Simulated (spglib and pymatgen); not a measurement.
LaI2 in I4/mmm

Space group I4/mmm (No. 139); a = 3.9565 Å, b = 3.9565 Å, c = 14.4779 Å, α = 90.00°, β = 90.00°, γ = 90.00°

| atom | site | symmetry | x | y | z |
|---|---|---|---|---|---|
| La | 2a | 4/mmm | 0.0000 | 0.0000 | 0.0000 |
| I | 4e | 4mm | 0.0000 | 0.0000 | 0.3687 |

All La atoms are moved by 0.15 Å along [100], the rest is kept.

Q: Which space group has the crystal after this change?

A: Orthorhombic, point group mm2 (order 4, from 16), Pearson symbol oI6. (No energy is implied.) Sites in one of the equivalent settings:

Space group Imm2 (No. 44); a = c = 3.957 Å, b = 14.478 Å, α = β = γ = 90.00°

```tsv
atom	site	symmetry	x	y	z
La	2a	mm2	0.0000	0.0000	0.9621
I	4d	m..	0.0000	0.3687	0.0000
```

The structure is the DFT-relaxed one (GGA, GGA+U or r2SCAN) of Materials Project entry mp-23194. Analysis: spglib and pymatgen, 0.01 Å.
